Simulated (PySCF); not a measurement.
Gas-phase reaction: 3 Al(CH3)2NH2 + 2 NH2 + C3H4 (cyclic) = 3 Al(CH3)3 + 5 NH

Method: PySCF energies plus ideal-gas RRHO corrections (1 bar). † marks an energy on the PBE0/def2-TZVP geometry and frequencies; other levels use their own. MP2 freezes the core. 6-31G* has spherical d functions here. Open shells (unrestricted): NH2 (multiplicity 2), NH (multiplicity 3); the rest are closed-shell singlets. B3LYP is the form with VWN-RPA correlation. Al(CH3)2NH2: computed as isolated molecules; such fragments, hydroxides, amides, oligomers or adducts are transient or little studied in the gas. MP2 isn't extrapolated to the basis-set limit.

```tsv
level	ΔH°(298 K), kJ
B3LYP/6-31G*	1234
BLYP/def2-TZVP†	?
HF/6-31G*	?
M06-2X/def2-TZVP†	1359
MP2/def2-SVP†	?
PBE0/def2-QZVP†	?
PBE0/def2-SVP†	1313
PBE0/def2-TZVP	1312
ωB97X-V/def2-TZVP†	1341
```

Q: What belongs in the gaps?

A: 
- BLYP/def2-TZVP†, ΔH°(298 K), kJ: 1337
- HF/6-31G*, ΔH°(298 K), kJ: 567
- MP2/def2-SVP†, ΔH°(298 K), kJ: 1304
- PBE0/def2-QZVP†, ΔH°(298 K), kJ: 1329
